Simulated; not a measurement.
Related cells compared by their density of states at the Fermi level.

Cell A: a slab of MoP (P-6m2) cut along (0001), 8 atoms, hexagonal cell of 3.24 Å (9.1 Å²), symmetry P3m1 within 0.02 Å, 11.1 Å thick under 16 Å of vacuum, in-plane vectors held at the crystal's; planes from bottom to top: (P | Mo) × 4, its two faces unlike (dipole correction applied); all atoms within 0.5 Å of the crystal's sites, in a cell too small to show a reconstruction; the host is a cell whose start was taken from, or built on, an entry of a structure database, and that this text hasn't matched to a measured one; spin state with PBE: run without spin, k-point mesh 11×11×1.
```xyz
8
Lattice="3.2417 0.0000 0.0000 -1.6208 2.8074 0.0000 0.0000 0.0000 27.1794" Properties=species:S:1:pos:R:3 pbc="T T T"
Mo     0.0000     0.0000     9.5775
P      0.0000     1.8716     7.9870
Mo     0.0000     0.0000    12.7956
P      0.0000     1.8716    11.2090
Mo     0.0000     0.0000    15.9929
P      0.0000     1.8716    14.4075
Mo     0.0000     0.0000    19.0766
P      0.0000     1.8716    17.6714
```

Cell B: a slab of MoP (P-6m2) cut along (0001), 14 atoms, hexagonal cell of 3.24 Å (9.1 Å²), symmetry P3m1 within 0.02 Å, 20.7 Å thick under 16 Å of vacuum, in-plane vectors held at the crystal's; planes from bottom to top: (P | Mo) × 7, its two faces unlike (dipole correction applied); all atoms within 0.5 Å of the crystal's sites, in a cell too small to show a reconstruction; the host is a cell whose start was taken from, or built on, an entry of a structure database, and that this text hasn't matched to a measured one; spin state with PBE: no moments, k-point mesh 11×11×1.
```
CELL_PARAMETERS angstrom
      3.24169     0.00000     0.00000
     -1.62085     2.80739     0.00000
      0.00000     0.00000    36.76166
ATOMIC_POSITIONS crystal
  Mo 0.00000 0.00000 0.26051
  P  0.33333 0.66667 0.21756
  Mo 0.00000 0.00000 0.34797
  P  0.33333 0.66667 0.30481
  Mo 0.00000 0.00000 0.43472
  P  0.33333 0.66667 0.39109
  Mo 0.00000 0.00000 0.52163
  P  0.33333 0.66667 0.47793
  Mo 0.00000 0.00000 0.60869
  P  0.33333 0.66667 0.56510
  Mo 0.00000 0.00000 0.69581
  P  0.33333 0.66667 0.65269
  Mo 0.00000 0.00000 0.77991
  P  0.33333 0.66667 0.74160
```

Cell C: MoP (P-6m2), 2 atoms in the cell, the relaxed perfect crystal repeated, atoms not moved again; this is a cell whose start was taken from, or built on, an entry of a structure database, and that this text hasn't matched to a measured one; spin state with PBE: run without spin, k-point mesh 11×11×9 on the run's own vectors.

Plane-wave PAW calculations with the program, its PAW set soft_1, cutoff 420 eV. The structures are at rest with PBE, within the held lattices. Neutral cells; Fermi-Dirac smearing of at most 0.05 eV in the solids, energies taken to zero width. Cells are local rest points, mostly with their start's symmetry. No correction for cell size. The runs are scalar-relativistic, without spin-orbit coupling. A dispersion term ran beside these levels; it doesn't touch the electrons. Both spins, broadened by a Gaussian of 0.2 eV on the run's mesh.

Q: What does PBE give for the density of states at the Fermi level of each cell (states/eV per atom)?

A: 
```tsv
cell	PBE
A	0.66
B	0.54
C	0.38
```

With PBE the value is lowest for C and highest for A.
